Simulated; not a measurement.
# Moving the knobs of a GW run on AsP (buckled honeycomb monolayer)

A base run on AsP (buckled honeycomb monolayer), then changed inputs.

Calculated with an electronic-structure code; G0W0 on PBEsol, plane waves, PAW; PAW set soft_1.

## (1) Starting point

The cell holds 2 atoms: 1 P and 1 As. Its edges and angles: a = 3.401 Å, b = 3.401 Å, c = 25.800 Å, α = 90.0°, β = 90.0°, γ = 120.0°. Vacuum lies along c.

Coordinates:

```cif
data_structure
_symmetry_space_group_name_H-M 'P 1'
_symmetry_Int_Tables_number 1
_cell_length_a 3.4012
_cell_length_b 3.4012
_cell_length_c 25.8000
_cell_angle_alpha 90.000
_cell_angle_beta 90.000
_cell_angle_gamma 120.000
_cell_volume 258.47
loop_
_atom_site_label
_atom_site_type_symbol
_atom_site_fract_x
_atom_site_fract_y
_atom_site_fract_z
_atom_site_occupancy
P1 P 0.33333 0.66667 0.47442 1
As2 As 0.66667 0.33333 0.52558 1
```

The structure was relaxed with PBEsol. The runs that relaxed it are not among those shown. The Coulomb interaction is cut off across the vacuum.

## (2) The base run: 6×6×1 mesh, 232 empty bands, screening to 54 eV, PAW set soft_1 files

G0W0 replaces the xc potential by the self-energy, built once from these orbitals. Only a window of levels is corrected, while the sums run over the empty bands that the input names. This step takes PAW set soft_1 files.

input.yaml reads:

```yaml
crystal:
  lattice:
    - [3.4011980971, 0.0, 0.0]
    - [-1.7005990485, 2.9455239554, 0.0]
    - [0.0, 0.0, 25.8]
  atoms:
    - { symbol: P, position: [0.3333333333, 0.6666666667, 0.4744223159] }
    - { symbol: As, position: [0.6666666667, 0.3333333333, 0.5255776841] }
  periodic: [true, true, false]
kpoints:
  mp_grid: { grid: [6, 6, 1] }
hamiltonian:
  xc: pbesol
  pseudopotentials: { kind: paw, paw: { folder: soft_1 }, xc_functional: pbe }
scf:
  occupations: { method: fixed }
gw:
  n_empty_bands: 232
  ecut_chi: 54.0
  qp_bands: [v2, c2]
  qp_kpoints: band_edges
  screening: { model: contour_deformation }
```

On the command line:

```console
> dft run input.yaml --threads 4 --pin off --max-ram 17510MiB --backend cpu --events-out ev --progress --plain --runs-dir out
```

Numbers of over 12 decimals in the logs are rounded to 6 here.

What it wrote:

```text
Engine: dft, aarch64-unknown-linux-gnu
Pseudopotentials: kind: paw
Pseudopotential: P, paw, valence charge 5, recommended cutoff 420 eV (normal), soft_1/P.paw
Pseudopotential: As, paw, valence charge 15, recommended cutoff 420 eV (normal), soft_1/As.paw
Functional definition: PBEsol
  exchange = pbesol_x
  correlation = pbesol_c
Crystal: 2 atoms, lattice volume = 258.472 Å³
Basis set: ecut = 420 eV, 5091 PW (Γ)
Bands: 14, of which v1, the nominal top of the filled ones, is band 10 counted from 1 (9 counted from 0)
Symmetry: 6 space group operations
Space group: P3m1 (ITA 156), of the structure as read, at distance tolerance 6.4e-5 Å
k-points: 7 of 36 (time reversal used)
Non-local potential: P, projectors of the file, l = 0: 2, l = 1: 2, l = 2: 1
Non-local potential: As, projectors of the file, l = 0: 2, l = 1: 2, l = 2: 3, l = 3: 1
PAW form: soft (Blöchl's): semilocal exchange-correlation on the pseudo side does not see the compensation charge
PAW frozen core: P, regenerated for the run's functional, and the local potential with it (the file was generated under x = pbe(κ = 0.804, μ = 0.219515), c = pbe(β = 0.066725))
PAW frozen core: As, regenerated for the run's functional, and the local potential with it (the file was generated under x = pbe(κ = 0.804, μ = 0.219515), c = pbe(β = 0.066725))
PAW one-centre angular grid: P, 110 points (default); XC on 64 Gauss nodes
PAW one-centre angular grid: As, 590 points (default); XC on 64 Gauss nodes
Initial density: superposition of atomic densities (neutral atoms: chi_scale 0, normalization atom)
Initial wavefunctions: pseudopotential atomic-orbital guess
Functional: x = pbesol(κ = 0.804, μ = 0.123457), c = pbesol(β = 0.046)
iter 1 solved again at ethr=2.52e-3 eV; its pass at ethr=3.10e-3 eV (dr2=5.04e-1 eV) is discarded
SCF iter   1: F=—  HF=-5552.901172 eV  |F-HF|=—  |Δ(HF+E_count)|=         —  Δρ=1.35e-2  dr2=5.02e-1  ethr=2.52e-3  ⟨swp⟩=1.3  Hψ=795  notcnv=0  defer=8
preconditioner: auto → none  [insulator: Δε(μ)=1.877 eV  Ē_g=9.976 eV  n_scr=14 (ndim 8)  ℏωp=7.3 eV  f_vac=0.773  ε∞_Penn≈1.5]
SCF iter   2: F=—  HF=-5552.936371 eV  |F-HF|=—  |Δ(HF+E_count)|=   3.52e-2  Δρ=8.77e-3  dr2=1.16e0  ethr=2.51e-3  ⟨swp⟩=3.9  Hψ=248  notcnv=0  defer=12  recentre
SCF iter   3: F=—  HF=-5552.861237 eV  |F-HF|=—  |Δ(HF+E_count)|=   7.51e-2  Δρ=8.36e-3  dr2=4.96e-1  ethr=2.51e-3  ⟨swp⟩=4.0  Hψ=208  notcnv=0  defer=12
SCF iter   4: F=—  HF=-5552.788001 eV  |F-HF|=—  |Δ(HF+E_count)|=   7.32e-2  Δρ=2.72e-3  dr2=1.15e-2  ethr=2.48e-3  ⟨swp⟩=2.4  Hψ=166  notcnv=0  defer=12
SCF iter   5: F=—  HF=-5552.787452 eV  |F-HF|=—  |Δ(HF+E_count)|=   5.49e-4  Δρ=6.38e-4  dr2=3.64e-3  ethr=5.77e-5  ⟨swp⟩=3.1  Hψ=187  notcnv=0  defer=13
[...]
SCF 1 converged in 9 iterations: F = -5552.786890 eV  dr2 = 6.90e-8
[...]
NSCF: frozen V_eff on 7 k-points
G₀W₀ screening: q 1/7
[... further progress lines ...]
SCF converged after 9 iterations
Free energy (F): -5552.786890 eV
Harris-Foulkes:  -5552.786890 eV  (|F-HF|=6.14e-8)
Internal energy: -5552.786890 eV  (E = F + TS)
E sigma→0 (E₀):  -5552.786890 eV
Fermi energy:    -5.703075 eV
--- Per-component energies (eV) ---
  E_band       = -518.099395
  E_kinetic    = 163.973010
  E_local      = -22289.828317  (includes V_loc(G=0)·N_el)
  E_nonlocal   = -358.536838
  E_hartree    = 11110.291640
  E_xc         = -140.825031
  E_vxc        = -132.978010  (∫ρ·V_xc dr)
  E_paw        = -2514.521797  (= ΣΔE_a)
  E_vpaw       = -121.309561  (= ΣTr[D̂ρ^β])
  E_aug_tail   = -0.000006  (compensation charges beyond the density's cutoff)
  E_ewald      = 8475.647924
  E_core_change = 1.012526  (= ΣΔE_core)
  E_smearing   = -0.000000  (= −TS)
  E_closure    = -0.000000  (closes the sum)
  Σ components = -5552.786890   (vs F -5552.786890, Δ=0.00e0)
--- Band table (eV; the first three rows and the last of 7) ---
  k-point 0: bands = [... 6 lower, -12.5694, -6.3484, -5.7031, -5.7031, -2.8133, -1.9224, -1.9224, -0.6892]
  k-point 1: bands = [... 6 lower, -12.4101, -8.1661, -6.4628, -6.1365, -3.1228, -1.1343 (-1.1343°), -0.8382, -0.1151]
  k-point 2: bands = [... 6 lower, -13.1475, -9.7484, -7.4394, -6.3120, -4.0255, -1.7662, -0.6997, 0.9998]
  k-point 6: bands = [... 6 lower, -15.2557, -10.7406, -7.7268, -7.6508, -3.7907, -0.7658, -0.6283, 2.5367]
  ° read free of the cell's end (the report's vacuum.weakly_bound_levels)
--- G₀W₀: contour deformation, 6 samples at zero and on the imaginary axis and 2 off it, 36 q-points, 232 empty bands' worth ---
  eigenvalues of the whole cell's RPA ε∞ on this k-mesh (on a slab, of 1 + 4πα/V) = 1.1411, 3.5726, 3.5726; static W/v taken at q = 0 is 0.504580
  gw.qp_kpoints: band_edges: 7 of 7 stored k-points solved, in 1 pass; an edge of the gap read off the rows below is read off those points alone
    ik  band        ε_KS         Σx   Σc(E_QP)       V_xc       Z   E_QP_lin       E_QP  E_QP is
     0     9     -5.7031   -16.5820     1.1763   -15.1834  0.7413    -5.9264    -5.9254  root
     0    10     -5.7031   -16.5820     1.1763   -15.1834  0.7413    -5.9264    -5.9254  root
     0    11     -2.8133    -9.8280    -3.7975   -14.5616  0.7499    -1.8521    -1.8773  root
     0    12     -1.9224    -9.3387    -4.0079   -14.2018  0.7147    -1.0488    -1.0672  root
     1     9     -6.4628   -16.4303     1.3959   -14.7706  0.7347    -6.7284    -6.7267  root
     1    10     -6.1365   -14.1417     1.6141   -11.9860  0.7224    -6.6871    -6.6781  root
     1    11     -3.1228    -9.0609    -3.5661   -13.4236  0.7397    -2.3066    -2.3263  root
     1    12     -1.1343    -9.4624    -4.3140   -14.6310  0.6997    -0.2576    -0.2797  root
[...]
6     9     -7.7268   -16.0877     2.1086   -13.5692  0.7014    -8.1428    -8.1367  root
     6    10     -7.6508   -15.9848     2.2857   -13.2729  0.6848    -8.0806    -8.0770  root
     6    11     -3.7907    -7.4135    -3.2442   -11.2860  0.7447    -3.1529    -3.1624  root
     6    12     -0.7658    -7.2631    -4.1103   -12.0244  0.7254    -0.1035    -0.1148  root
```

Run time: 46 s. Hardware: 4 threads of Arm Neoverse V1, shared host; peak memory 1.7 GiB.

The column dr2 measures how far the density is from self-consistency, as an energy; F and HF (Harris–Foulkes) agree once it is small.

This step gave:

```yaml
bands_summed: 242
plane_waves_in_the_screening_matrix: 211
q_points_in_the_mesh: 36
g0w0_gap_on_the_mesh: 2.560 eV
k_of_the_valence_top: 0, 0, 0
k_of_the_conduction_bottom: 0, 0.3333, 0
starting_gap_on_the_mesh: 1.678 eV
z_at_the_valence_top: 0.7413
z_at_the_conduction_bottom: 0.7507
least_direct_g0w0_gap_on_the_computed_points: 3.371 eV
```

The gap on the mesh goes from 1.68 eV to 2.56 eV, a correction of +0.88 eV. Between the two edge states, bare exchange in place of the xc potential would open the gap by 5.25 eV, and correlation takes back 4.37 eV.

## (3) Variant: frequency model

input.yaml, as its differences from that of step 2:

```diff
@@ -21,2 +21,2 @@
   qp_kpoints: band_edges
-  screening: { model: contour_deformation }
+  screening: { model: godby_needs }
```

What it wrote:

```text
[...]
Crystal: 2 atoms, lattice volume = 258.472 Å³
Basis set: ecut = 420 eV, 5091 PW (Γ)
Bands: 14, of which v1, the nominal top of the filled ones, is band 10 counted from 1 (9 counted from 0)
[... 1 set-up line left out ...]
[...]
k-points: 7 of 36 (time reversal used)
[...]
SCF iter   9: F=-5552.786890 eV  HF=-5552.786890 eV  |F-HF|=6.14e-8  |Δ(HF+E_count)|=   5.84e-8  Δρ=2.65e-6  dr2=6.90e-8  ethr=5.00e-10  ⟨swp⟩=13.1  Hψ=722  notcnv=0
SCF 1 converged in 9 iterations: F = -5552.786890 eV  dr2 = 6.90e-8
[...]
NSCF: frozen V_eff on 7 k-points
G₀W₀ screening: q 1/7
[... further progress lines ...]
SCF converged after 9 iterations
Free energy (F): -5552.786890 eV
[...]
Internal energy: -5552.786890 eV  (E = F + TS)
E sigma→0 (E₀):  -5552.786890 eV
Fermi energy:    -5.703075 eV
[...]
--- Band table (eV; the first three rows and the last of 7) ---
  k-point 0: bands = [... 6 lower, -12.5694, -6.3484, -5.7031, -5.7031, -2.8133, -1.9224, -1.9224, -0.6892]
  k-point 1: bands = [... 6 lower, -12.4101, -8.1661, -6.4628, -6.1365, -3.1228, -1.1343 (-1.1343°), -0.8382, -0.1151]
  k-point 2: bands = [... 6 lower, -13.1475, -9.7484, -7.4394, -6.3120, -4.0255, -1.7662, -0.6997, 0.9998]
  k-point 6: bands = [... 6 lower, -15.2557, -10.7406, -7.7268, -7.6508, -3.7907, -0.7658, -0.6283, 2.5367]
  ° read free of the cell's end (the report's vacuum.weakly_bound_levels)
--- G₀W₀: ω_p = 32.9219 eV, 36 q-points, 232 empty bands' worth ---
[...]
GN-PPA: 621638/1950091 pairs with Re ω̃² < 0 across q-mesh
[...]
0     9     -5.7031   -16.5820     1.1549   -15.1834  0.7682    -5.9473    -5.9468  root
     0    10     -5.7031   -16.5820     1.1549   -15.1834  0.7682    -5.9473    -5.9468  root
     0    11     -2.8133    -9.8280    -3.7736   -14.5616  0.7796    -1.8423    -1.8533  root
     0    12     -1.9224    -9.3387    -3.9469   -14.2018  0.7598    -0.9953    -1.0062  root
     1     9     -6.4628   -16.4303     1.3630   -14.7706  0.7649    -6.7605    -6.7596  root
     1    10     -6.1365   -14.1417     1.5179   -11.9860  0.7650    -6.7788    -6.7743  root
     1    11     -3.1228    -9.0609    -3.5505   -13.4236  0.7714    -2.3030    -2.3107  root
     1    12     -1.1343    -9.4624    -4.2128   -14.6310  0.7519    -0.1647    -0.1787  root
[...]
6     9     -7.7268   -16.0877     2.0021   -13.5692  0.7550    -8.2464    -8.2432  root
     6    10     -7.6508   -15.9848     2.1673   -13.2729  0.7473    -8.1995    -8.1954  root
     6    11     -3.7907    -7.4135    -3.2698   -11.2860  0.7749    -3.1840    -3.1880  root
     6    12     -0.7658    -7.2631    -4.0580   -12.0244  0.7674    -0.0551    -0.0625  root
```

The job ended after 54 s (4 threads; peak memory 1.7 GiB; 3.4 min of CPU time).

The G0W0 gap on the mesh is 2.563 eV.

Against the base:

| setting | base | variant |
| --- | --- | --- |
| frequency model | contour deformation | plasmon pole |

| quantity | variant | base |
| --- | --- | --- |
| starting gap on the mesh | 1.678 | 1.678 |
| G0W0 gap on the mesh | 2.563 | 2.560 |
| least direct G0W0 gap on the computed points | 3.426 | 3.371 |
| Z at the valence top | 0.768 | 0.741 |
| Z at the conduction bottom | 0.779 | 0.751 |

## (4) Summary of results

```
base            : 2.56 eV, 46 s
frequency model : 2.56 eV, 54 s
```

Frequency model: the gap moves by +0.003 eV. All runs here use a coarse mesh and modest cutoffs; they test settings and are not final values. The mesh in the plane is coarse for a sheet; gap and any exciton binding can still move on denser ones. The many-body steps are scalar-relativistic: spin-orbit coupling is not in them.

[Paths, hosts, dates, memory and timing lines, banners, echoed tables and standing remarks are left out of the program output.]

[Logs are printed without paths, hosts, clocks, repeated set-up lines and the standing remarks that a program may print on its own settings, such as how far it seeks lower states.]

[Runs of the session that timed out or met a known fault of the program may be left out.]

[Cells called generated may have been cut or substituted from an entry of the Crystallography Open Database or the Materials Project.]

[Hosts, paths, dates, database ids (printed as entryN), source tags and the programs' standing remarks are cut or masked in the printed files.]
